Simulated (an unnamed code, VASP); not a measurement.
# HfZnCu (HfZnCu in the AlB2 type) in two plane-wave programs, part 2 of 2

Aim: how closely do two programs agree when they are given the same cell, functional and k mesh? The cell is generated by rule, not measured, and may not be a known phase. The cell is taken from a series of runs on this material, whose earlier steps may have relaxed, scaled, displaced or heated it; both programs get it as it stands.

VASP 6.6.1 and the unnamed code.

So far: Starting point; the unnamed code: relaxation of cell and atoms, PBEsol.

### 3. VASP: relaxation of cell and atoms, PBEsol

Level of this step: PBEsol; plane waves and PAW (Hf_pv, Zn, Cu); invented cell (VASP).

The same cell, functional, mesh and smearing now go to VASP, with its own data sets.

Lines of VASP's logs that name or quote its potential files are left out.

INCAR reads:

```
SYSTEM = HfZnCu
PREC = Accurate
ENCUT = 600
EDIFF = 1E-07
NELM = 120
ISMEAR = 1
SIGMA = 0.2
LREAL = .FALSE.
ALGO = Normal
GGA = PS
NBANDS = 22
LASPH = .TRUE.
LORBIT = 11
LWAVE = .FALSE.
LCHARG = .FALSE.
ISIF = 3
IBRION = 2
NSW = 80
EDIFFG = -0.005
GGA_COMPAT = .FALSE.
NELMIN = 4
KPAR = 2
```

POSCAR reads:

```
HfZnCu
1.0
    4.2708600000      0.0000030000      0.0000000000
   -2.1354330000      3.6986720000      0.0000000000
    0.0000000000      0.0000000000      2.9011700000
Hf Zn Cu
1 1 1
Direct
    0.0000000000      0.0000000000      0.0000000000
    0.3333333333      0.6666666667      0.5000000000
    0.6666666667      0.3333333333      0.5000000000
```

KPOINTS reads:

```
Automatic mesh
0
Gamma
9 9 10
0 0 0
```

PAW data sets: Hf_pv, Zn and Cu (PBE family, release 64).

Run with:

```sh
$ mpirun -np 2 vasp_std
```

Numbers of over 12 decimals in the logs are rounded to 6 here.

The log of the run:

```text
[banner, memory and clock lines left out]
running    2 mpi-ranks, on    1 nodes
 distrk:  each k-point on    1 cores,    2 groups
 distr:  one band on    1 cores,    1 groups

 POSCAR found type information on POSCAR HfZnCu
 POSCAR found :  3 types and       3 ions
|                                                                             |
|               ----> ADVICE to this user running VASP <----                  |
|                                                                             |
|     You enforced a specific xc type in the INCAR file but a different       |
|     [... a line on the potential file left out ...]
|     I HOPE YOU KNOW WHAT YOU ARE DOING!                                     |
|                                                                             |

 LDA part: xc-table for (Slater+PW92), standard interpolation
 POSCAR, INCAR and KPOINTS ok, starting setup
 FFT: planning ... GRIDC
 FFT: planning ... GRID_SOFT
 FFT: planning ... GRID
 WAVECAR not read
 entering main loop
       N       E                     dE             d eps       ncg     rms          rms(c)
DAV:   1     0.220378174161E+03    0.22038E+03   -0.17066E+04  3184   0.231E+03
DAV:   2    -0.486756102296E+01   -0.22525E+03   -0.21749E+03  3210   0.425E+02
DAV:   3    -0.192831274464E+02   -0.14416E+02   -0.13602E+02  3956   0.114E+02
DAV:   4    -0.197167417819E+02   -0.43361E+00   -0.43192E+00  3822   0.178E+01
DAV:   5    -0.197320912236E+02   -0.15349E-01   -0.15346E-01  4456   0.329E+00    0.586E+01
DAV:   6    -0.226617486134E+02   -0.29297E+01   -0.52822E+01  3978   0.195E+02    0.258E+01
DAV:   7    -0.169814624781E+02    0.56803E+01   -0.24579E+01  3966   0.120E+02    0.199E+01
DAV:   8    -0.171786836527E+02   -0.19722E+00   -0.26433E+00  3956   0.151E+01    0.594E+00
DAV:   9    -0.169817259665E+02    0.19696E+00   -0.71356E-01  4312   0.221E+01    0.162E+00
DAV:  10    -0.169841485216E+02   -0.24226E-02   -0.10037E-01  4646   0.765E+00    0.102E+00
DAV:  11    -0.169838402576E+02    0.30826E-03   -0.46934E-02  4312   0.602E+00    0.568E-01
DAV:  12    -0.169799976762E+02    0.38426E-02   -0.10348E-02  4366   0.291E+00    0.125E-01
DAV:  13    -0.169803941404E+02   -0.39646E-03   -0.26108E-03  4966   0.111E+00    0.217E-01
DAV:  14    -0.169800283497E+02    0.36579E-03   -0.61901E-04  4628   0.628E-01    0.711E-02
DAV:  15    -0.169799846324E+02    0.43717E-04   -0.20697E-04  4944   0.302E-01    0.335E-02
DAV:  16    -0.169799861505E+02   -0.15181E-05   -0.18668E-05  4020   0.409E-02    0.177E-02
DAV:  17    -0.169799863603E+02   -0.20988E-06   -0.70160E-07  3882   0.121E-02    0.807E-03
DAV:  18    -0.169799861011E+02    0.25927E-06   -0.57806E-07  2532   0.208E-02    0.677E-03
DAV:  19    -0.169799861410E+02   -0.39899E-07   -0.57418E-08  1900   0.399E-03
   1 F= -.16979986E+02 E0= -.16980261E+02  d E =-.169800E+02
[...]
2 F= -.16980360E+02 E0= -.16980633E+02  d E =-.373799E-03
[...]
3 F= -.16980727E+02 E0= -.16981002E+02  d E =-.740361E-03
[...]
4 F= -.16980756E+02 E0= -.16981037E+02  d E =-.770262E-03
[...]
5 F= -.16980757E+02 E0= -.16981038E+02  d E =-.771241E-03
[...]
6 F= -.16980727E+02 E0= -.16980986E+02  d E =0.307315E-04
 trial-energy change:    0.000031  1 .order    0.000039   -0.000073    0.000151
 step:   0.5551(harm=  0.4808)  dis= 0.00000  next Energy=   -16.980772 (dE=-0.142E-04)
 bond charge predicted
       N       E                     dE             d eps       ncg     rms          rms(c)
DAV:   1    -0.169816480143E+02   -0.92145E-03   -0.12443E-02  4008   0.206E+00    0.318E-01
DAV:   2    -0.169815406478E+02    0.10737E-03   -0.77499E-03  3840   0.224E+00    0.201E-01
DAV:   3    -0.169808443984E+02    0.69625E-03   -0.28293E-03  4280   0.153E+00    0.798E-02
DAV:   4    -0.169807832321E+02    0.61166E-04   -0.23293E-04  4940   0.347E-01    0.361E-02
DAV:   5    -0.169807715097E+02    0.11722E-04   -0.13794E-05  4404   0.627E-02    0.175E-02
DAV:   6    -0.169807686083E+02    0.29014E-05   -0.32336E-06  4606   0.315E-02    0.250E-03
DAV:   7    -0.169807686110E+02   -0.26707E-08   -0.59842E-07  3240   0.631E-03
   7 F= -.16980769E+02 E0= -.16981042E+02  d E =-.112290E-04
 curvature:  -0.27 expect dE=-0.162E-06 dE for cont linesearch -0.110E-06
 trial: gam= 0.00000 g(F)=  0.654E-44 g(S)=  0.612E-06 ort =-0.479E-05 (trialstep = 0.129E+01)
 search vector abs. value=  0.613E-06
 reached required accuracy - stopping structural energy minimisation
```

Parts of OUTCAR (step 3):

```text
ion  position               nearest neighbor table
   1  0.000  0.000  0.000-   3 2.86   3 2.86   2 2.86   2 2.86   2 2.86   3 2.86   2 2.86   3 2.86
                             3 2.86   3 2.86   2 2.86   2 2.86
   2  0.333  0.667  0.500-   3 2.47   3 2.47   3 2.47   1 2.86   1 2.86   1 2.86   1 2.86   1 2.86
                             1 2.86
   3  0.667  0.333  0.500-   2 2.47   2 2.47   2 2.47   1 2.86   1 2.86   1 2.86   1 2.86   1 2.86
                             1 2.86

  LATTYP: Found a hexagonal cell.
 ALAT       =     4.2708600000
 C/A-ratio  =     0.6792941000

 Subroutine GETGRP returns: Found 12 space group operations
 (whereof 12 operations were pure point group operations)

The static configuration has the point symmetry D_3h.

 Found     72 irreducible k-points:

   k-points           NKPTS =     72   k-points in BZ     NKDIM =     72   number of bands    NBANDS=     22

   dimension x,y,z NGX =    36 NGY =   36 NGZ =   24
   dimension x,y,z NGXF=    72 NGYF=   72 NGZF=   48

   ENCUT  =  600.0 eV  44.10 Ry    6.64 a.u.   8.53  8.53  5.79*2*pi/ulx,y,z

   NELECT =      33.0000    total number of electrons

 k-points in reciprocal lattice and weights: Automatic mesh
   0.00000000  0.00000000  0.00000000       0.001
   0.11111111 -0.00000000  0.00000000       0.007
   0.22222222 -0.00000000  0.00000000       0.007
   0.33333333 -0.00000000  0.00000000       0.007
   0.44444444 -0.00000000  0.00000000       0.007
   0.11111111  0.11111111  0.00000000       0.007
   0.22222222  0.11111111  0.00000000       0.015
   0.33333333  0.11111111  0.00000000       0.015
   0.44444444  0.11111111  0.00000000       0.007
[...]
0.33333333  0.22222222  0.50000000       0.015
   0.33333333  0.33333333  0.50000000       0.002

 average (electrostatic) potential at core
       1 -36.7676       2 -33.9795       3 -66.1854

 E-fermi :   5.2995

 k-point     1 :       0.0000    0.0000    0.0000
  band No.  band energies     occupation
    ...
     13       2.3268      2.00000
     14       2.3268      2.00000
     15       3.8340      2.00000
     16       3.8340      2.00000
     17       4.1883      2.00000
     18       8.4640     -0.00000
     19       9.9741      0.00000
     20       9.9741      0.00000
     21      10.3089      0.00000
     22      10.3089      0.00000

 k-point     2 :       0.1111   -0.0000    0.0000
  band No.  band energies     occupation
    ...
     13       2.3260      2.00000
     14       2.3282      2.00000
     15       3.5432      2.00000
     16       3.9031      2.00000
     17       4.2130      2.00000
     18       9.0475     -0.00000
     19       9.5686      0.00000
     20       9.8037      0.00000
     21       9.9145      0.00000
     22       9.9761      0.00000

 k-point     3 :       0.2222   -0.0000    0.0000
  band No.  band energies     occupation
    ...
     13       2.3241      2.00000
     14       2.3288      2.00000
     15       2.9638      2.00000
     16       4.1257      2.00000
     17       4.2411      2.00000
     18       8.2738     -0.00000
     19       9.0291     -0.00000
     20       9.4708      0.00000
     21       9.9811      0.00000
     22      10.4784      0.00000

  Total       -0.0033766     -0.0033766     -0.0039092      0.0000000      0.0000000     -0.0000000
  in kB       -0.1183242     -0.1183242     -0.1369895      0.0000000      0.0000000     -0.0000000
  external PRESSURE =      -0.1245459 kB  Pullay stress =       0.0000000 kB

  energy-cutoff  :      600.00
  volume of cell :       45.72
      direct lattice vectors                 reciprocal lattice vectors
     4.283056563  0.000003007 -0.000000000     0.233478027  0.134798837  0.000000000
    -2.141531291  3.709234532  0.000000000    -0.000000189  0.269597295  0.000000000
    -0.000000000 -0.000000000  2.877884951     0.000000000  0.000000000  0.347477407

 POSITION                                       TOTAL-FORCE (eV/Angst)
 -----------------------------------------------------------------------------------
      0.00000      0.00000      0.00000         0.000000     -0.000000      0.000000
     -0.00000      2.47282      1.43894        -0.000000      0.000000      0.000000
      2.14153      1.23641      1.43894         0.000000     -0.000000      0.000000
 -----------------------------------------------------------------------------------
    total drift:                               -0.000001     -0.000000     -0.000000

  FREE ENERGIE OF THE ION-ELECTRON SYSTEM (eV)
  ---------------------------------------------------
  free  energy   TOTEN  =       -16.9807686110 eV

  energy  without entropy=      -16.9815879766  energy(sigma->0) =      -16.98104173

 reached required accuracy - stopping structural energy minimisation

 total charge
# of ion       s       p       d       tot
------------------------------------------
    1        0.353   6.415   1.604   8.371
    2        0.666   0.617   9.690  10.973
    3        0.506   0.450   9.094  10.050
--------------------------------------------------
tot          1.525   7.482  20.387  29.394

[... 3 further parts left out ...]
```

CONTCAR:

```
HfZnCu
   1.00000000000000
     4.2830565628598833    0.0000030072407531   -0.0000000000000000
    -2.1415312911460442    3.7092345317467288    0.0000000000000000
    -0.0000000000000000   -0.0000000000000000    2.8778849513699676
  Hf              Zn              Cu
     1     1     1
Direct
     0.0000000000000000    0.0000000000000000    0.0000000000000000
     0.3333333332999970    0.6666666667000030    0.5000000000000000
     0.6666666667000030    0.3333333332999970    0.5000000000000000
```

This run has no spin polarisation. Its electron count is odd, so without a moment it is a metal by construction. Harder data sets than Hf_pv exist (the GW ones), and pressures, volumes and forces can shift noticeably with them. The run keeps the 12 symmetry operations of its start, so it cannot find a distortion of lower symmetry.

### 4. Differences

Known differences besides the potentials themselves: the data sets hold 57 valence electrons in the unnamed code (on its PAW soft_1 files) and 33 in VASP; the cutoff is 420 eV in the unnamed code and 600 eV in VASP; the unnamed code makes its cores anew for this functional, VASP keeps those of its PBE data sets; the unnamed code adds a Pulay correction to the stress that steers its cell, VASP none. Total energies have different zeros and are not compared.

Both answers:

| quantity | unnamed code | VASP | difference |
| --- | --- | --- | --- |
| volume (Å³) | 45.76 | 45.72 | +0.08 % |
| edge a after relaxation, in the typed setting (Å) | 4.278 | 4.283 | -0.11 % |
| edge c after relaxation, in the typed setting (Å) | 2.886 | 2.878 | +0.30 % |

### 5. The unnamed code: zone-centre phonons, PBEsol

Second derivatives magnify differences that forces hide, and they need a tight electronic threshold.

The cell is taken from a series of runs on this material, whose earlier steps may have relaxed, scaled, displaced or heated it; both programs get it as it stands.

input.yaml reads:

```yaml
crystal:
  lattice:
    - [4.278336206, 3.2624e-06, 0.0]
    - [-2.1391709283, 3.7051462091, 0.0]
    - [0.0, 0.0, 2.8864558042]
  atoms:
    - { symbol: Hf, position: [0.0, 0.0, 0.0] }
    - { symbol: Zn, position: [0.3333333333, 0.6666666667, 0.5] }
    - { symbol: Cu, position: [0.6666666667, 0.3333333333, 0.5] }
kpoints:
  mp_grid: { grid: [4, 4, 6] }
hamiltonian:
  xc: pbesol
  pseudopotentials: { kind: paw, paw: { folder: soft_1 }, xc_functional: pbe }
scf:
  occupations: { method: methfessel_paxton, width: 0.2 }
output:
  eigenvalues: true
phonons:
  method: dfpt
  qmesh: [2, 2, 2]
  temperatures: { t_max: 1000, t_step: 50 }
  qpath:
    path:
      - [[0.0, 0.0, 0.0], [0.5, 0.0, 0.0], [0.33333333, 0.33333333, 0.0], [0.0, 0.0, 0.0], [0.0, 0.0, 0.5], [0.5, 0.0, 0.5], [0.33333333, 0.33333333, 0.5], [0.0, 0.0, 0.5]]
      - [[0.5, 0.0, 0.5], [0.5, 0.0, 0.0]]
      - [[0.33333333, 0.33333333, 0.5], [0.33333333, 0.33333333, 0.0]]
    npoints: 10
```

Run with:

```sh
$ dft run input.yaml --threads 4 --pin off --max-ram 12288MiB --backend cpu --events-out ev --progress --plain --runs-dir out
```

The log of the run:

```text
[...]
Crystal: 3 atoms, lattice volume = 45.756 Å³
Basis set: ecut = 420 eV, 879 PW (Γ), exchange–correlation on 60×60×40 points (8 copies of the dense FFT grid, shifted against one another)
Bands: 35, of which v1, the nominal top of the filled ones, is band 29 counted from 1 (28 counted from 0)
Symmetry: 12 space group operations
k-points: 16 of 96 (time reversal used)
[...]
largest difference from the sums on the solved wave vectors: F 7.70e-2 eV, S 1.09e-4 and C_V 3.23e-5 eV/K
  zero-point energy: 0.077701 eV/cell   skipped modes (ω ≤ 0): 3   left out of the sums: 4.68e-5 of the cell's modes: C_V's classical limit lies that fraction below 3 k_B per atom; for a crystal, a wire or a layer, F and S can be off by more, and a phonons.interpolated_qmesh denser along its periods is the remedy for the sampling
[key lines of the parts left out:]
SCF converged after 16 iterations
Free energy (F): -25469.050154 eV
Fermi energy:    16.615624 eV
```

Wall time 51 s (4 threads of Arm Neoverse V2, shared host); peak memory 0.63 GiB.

### 6. VASP: zone-centre phonons, PBEsol

The same cell, functional, mesh and smearing now go to VASP, with its own data sets.

INCAR reads:

```
SYSTEM = HfZnCu
PREC = Accurate
ENCUT = 600
EDIFF = 1E-08
NELM = 120
ISMEAR = 1
SIGMA = 0.2
LREAL = .FALSE.
ALGO = Normal
GGA = PS
NBANDS = 22
LASPH = .TRUE.
LORBIT = 11
LWAVE = .FALSE.
LCHARG = .FALSE.
ISIF = 2
IBRION = 8
GGA_COMPAT = .FALSE.
KPAR = 2
```

POSCAR reads:

```
HfZnCu
1.0
    4.2783362060      0.0000032624      0.0000000000
   -2.1391709283      3.7051462091      0.0000000000
    0.0000000000      0.0000000000      2.8864558042
Hf Zn Cu
1 1 1
Direct
    0.0000000000      0.0000000000      0.0000000000
    0.3333333333      0.6666666667      0.5000000000
    0.6666666667      0.3333333333      0.5000000000
```

KPOINTS reads:

```
Automatic mesh
0
Gamma
4 4 6
0 0 0
```

Run with:

```sh
$ mpirun -np 2 vasp_std
```

The log of the run:

```text
[banner, memory and clock lines left out]
running    2 mpi-ranks, on    1 nodes
[...]
[... a notice as in an earlier step ...]

 LDA part: xc-table for (Slater+PW92), standard interpolation
 POSCAR, INCAR and KPOINTS ok, starting setup
[...]
entering main loop
       N       E                     dE             d eps       ncg     rms          rms(c)
DAV:   1     0.222288397838E+03    0.22229E+03   -0.16745E+04   704   0.229E+03
DAV:   2    -0.460668391777E+01   -0.22690E+03   -0.21778E+03   710   0.425E+02
DAV:   3    -0.193042911984E+02   -0.14698E+02   -0.13955E+02   872   0.115E+02
DAV:   4    -0.197194603893E+02   -0.41517E+00   -0.41346E+00   830   0.175E+01
[...]
DAV:  18    -0.169574225254E+02    0.10761E-06   -0.83256E-07  1034   0.229E-02    0.303E-03
DAV:  19    -0.169574225369E+02   -0.11497E-07   -0.51706E-08   838   0.357E-03    0.196E-03
DAV:  20    -0.169574225413E+02   -0.43224E-08   -0.47750E-09   378   0.852E-04
   1 F= -.16957423E+02 E0= -.16955208E+02  d E =-.664436E-02
[...]
RMM:  10    -0.242914156537E+00    0.49216E-07   -0.14506E-08  2990   0.546E-04    0.163E-04
RMM:  11    -0.242913512777E+00    0.64376E-06   -0.79394E-09  3146   0.192E-04    0.579E-05
RMM:  12    -0.242913519519E+00   -0.67416E-08    0.10038E-09  3224   0.744E-05    0.302E-05
 first order change of Fermi-energy   0.61874E-04
 force on displaced ion       3 direction 1 :  -8.363   0.001   0.000
 Linear response progress:
  Degree of freedom:   6/  6
       N       E                     dE             d eps       ncg     rms          rms(c)
RMM:   1    -0.238469333459E+00   -0.23847E+00   -0.14380E-01  1263   0.449E+00
RMM:   2    -0.236347825478E+00    0.21215E-02   -0.88172E-03  1184   0.971E-01    0.179E-01
RMM:   3    -0.236088996640E+00    0.25883E-03   -0.94945E-04  1267   0.233E-01    0.108E-01
RMM:   4    -0.236137501048E+00   -0.48504E-04   -0.72526E-04  1260   0.159E-01    0.173E-02
[...]
RMM:  15    -0.236108690615E+00   -0.45135E-07   -0.52410E-12  1333   0.801E-06    0.206E-06
RMM:  16    -0.236108700911E+00   -0.10296E-07   -0.30275E-12  1224   0.404E-06    0.179E-06
RMM:  17    -0.236108704869E+00   -0.39578E-08   -0.72913E-12  1016   0.308E-06    0.356E-07
 first order change of Fermi-energy   0.23867E-03
 force on displaced ion       3 direction 3 :   0.000   0.000  -2.142
 Linear response finished
```

Hardware: 2 MPI ranks of AMD EPYC 7R43 (Zen 3), shared host.

From OUTCAR (step 6):

```text
  Total        0.2322102      0.2322102     -0.1960707      0.0000000     -0.0000000      0.0000000
  in kB        8.1310482      8.1310482     -6.8655903      0.0000000     -0.0000000      0.0000000
  external PRESSURE =       3.1321687 kB  Pullay stress =       0.0000000 kB

 POSITION                                       TOTAL-FORCE (eV/Angst)
 -----------------------------------------------------------------------------------
      0.00000      0.00000      0.00000        -0.000000     -0.000000      0.000000
     -0.00000      2.47010      1.44323        -0.000000      0.000000      0.000000
      2.13917      1.23505      1.44323         0.000000      0.000000      0.000000
 -----------------------------------------------------------------------------------
    total drift:                               -0.000000      0.000000     -0.000000

[... 2 further parts left out ...]
```

### 7. Differences

What differs besides the data sets and the points named for the pairs above, as far as they apply: VASP's run holds the zone centre alone; the data sets hold 57 valence electrons in the unnamed code (on its PAW soft_1 files) and 33 in VASP. Total energies have different zeros and are not compared.

The two programs side by side:

| quantity | unnamed code | VASP | difference |
| --- | --- | --- | --- |
| optical mode 1 (cm⁻¹) | 107.4 | 106.3 | +1.07 % |
| optical mode 2 (cm⁻¹) | 136.5 | 135.9 | +0.47 % |
| optical mode 3 to 4 (cm⁻¹) | 176.8 | 175.9 | +0.55 % |
| optical mode 5 to 6 (cm⁻¹) | 240.5 | 241.3 | -0.35 % |

Modes are paired by rising frequency, not by their patterns, so a pair may set unlike modes beside each other; they are those without the splitting of longitudinal modes.

### 8. Outcome

```yaml
difference_in_edge_c_after_relaxation_in_the_typed_setting_relaxation_of_cell_and_atoms_pbesol: 0.30 %
r_m_s_difference_of_the_optical_zone_centre_modes_each_program_s_sorted_by_frequency_zone_centre_phonons_pbesol: 0.92 cm⁻¹
difference_in_optical_mode_1_zone_centre_phonons_pbesol: +1.1 %
```

The difference in edge c after relaxation, in the typed setting is 0.30 % (relaxation of cell and atoms, PBEsol), within the 1.2 % picked in this series as the mark of a large difference, as far as the stopping tolerances let one tell. The data sets hold unlike numbers of valence electrons (57 in the unnamed code and 33 in VASP), so part of the differences may come from the potentials. Among the rows given in per cent, the largest difference of the zone-centre phonons, PBEsol pair is in optical mode 1, +1.1 %. 1 further pair of this series is not shown here. Such differences can come from data sets, numerical settings and the points named under the comparisons, not from the functional's error against experiment.

[Lines on the potential files, build, host, timing and source positions are cut from VASP's logs without a mark.]

[Logs are printed without paths, hosts, clocks, repeated set-up lines and the standing remarks that a program may print on its own settings, such as how far it seeks lower states.]

[Hosts, paths, dates, database ids (printed as entryN), source tags and the programs' standing remarks are cut or masked in the printed files.]

[VASP runs that did not converge can be left out without a line of their own.]
